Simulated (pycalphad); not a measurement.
CALPHAD calculation (pycalphad, COST 507 light-alloy database (1999)), 1 atm. The database dates from 1999; later assessments differ in places, in temperatures and in the compounds included. Phase fractions are per mole of atoms. Diffusion is slow at the low end, where real alloys seldom reach equilibrium.

Q: Give the equilibrium state of Al-3.89Li-0.09Cu (at.%) at 580 K.

A: fcc, fraction 0.994, with 3.7 Li, 0.02 Cu at.%; ALCULI_T2, fraction 0.006, with 32.0 Li, 11.0 Cu at.%.

Q: Give the equilibrium state of Al-3.89Li-0.09Cu (at.%) at 480 K.

A: fcc, fraction 0.963, with 2.4 Li, <0.01 Cu at.%; ALLI, fraction 0.029, with 47.1 Li, no Cu at.%; ALCULI_T2, fraction 0.008, with 32.0 Li, 11.0 Cu at.%.

Database names, with the compositions (at.%) that they take in these runs: ALCULI_T2: Al 57 Li 32 Cu 11; ALLI: Al 53 Li 47. An entry "none" or "no" means that the model of the phase leaves that element out.
